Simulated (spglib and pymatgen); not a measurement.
```cif
data_Cr4O16Tl8
_chemical_formula_sum 'Cr4 Tl8 O16'
_space_group_name_H-M_alt 'Pnma'
_space_group_IT_number 62
_space_group_name_Hall '-P 2ac 2n'
_cell_length_a 7.93680
_cell_length_b 5.83853
_cell_length_c 10.81308
_cell_angle_alpha 90.000
_cell_angle_beta 90.000
_cell_angle_gamma 90.000
loop_
_atom_site_label
_atom_site_type_symbol
_atom_site_symmetry_multiplicity
_atom_site_Wyckoff_symbol
_atom_site_fract_x
_atom_site_fract_y
_atom_site_fract_z
_atom_site_occupancy
Cr1 Cr 4 c 0.28698 0.25000 0.42403 1
Tl1 Tl 4 c 0.00700 0.25000 0.78582 1
Tl2 Tl 4 c 0.32276 0.25000 0.07695 1
O1 O 8 d 0.20945 0.01603 0.35950 1
O2 O 4 c 0.23289 0.25000 0.57239 1
O3 O 4 c 0.49402 0.25000 0.41118 1
```

Task: What layers does a cut along (010) meet, and what is the surface unit cell?

Result: Surface mesh 7.937 Å × 10.813 Å, angle 90.0°, area 85.82 Å². The stacking repeats (up to a lateral shift) every 5.839 Å. Layers (atoms within 0.1 Å grouped), per mesh:

```json
[
 {"layer": "1", "height (Å)": "0.00", "atoms": "O2", "formal charge": "-4", "gap to next (Å)": "0.19"},
 {"layer": "2", "height (Å)": "0.19", "atoms": "O2", "formal charge": "-4", "gap to next (Å)": "1.37"},
 {"layer": "3", "height (Å)": "1.55", "atoms": "Cr2 O4 Tl4", "formal charge": "+8", "gap to next (Å)": "1.37"},
 {"layer": "4", "height (Å)": "2.92", "atoms": "O2", "formal charge": "-4", "gap to next (Å)": "0.19"},
 {"layer": "5", "height (Å)": "3.11", "atoms": "O2", "formal charge": "-4", "gap to next (Å)": "1.37"},
 {"layer": "6", "height (Å)": "4.47", "atoms": "Cr2 O4 Tl4", "formal charge": "+8", "gap to next (Å)": "1.37"}
]
```

With formal charges Tl +1, Cr +6, O -2: the layers are charged, but a repeat unit that starts at layer 2 has no dipole, Tasker type II (non-polar for that cut).

The structure is the DFT-relaxed one (GGA, GGA+U or r2SCAN) of Materials Project entry mp-16892. (spglib and pymatgen; tolerance 0.01 Å.)
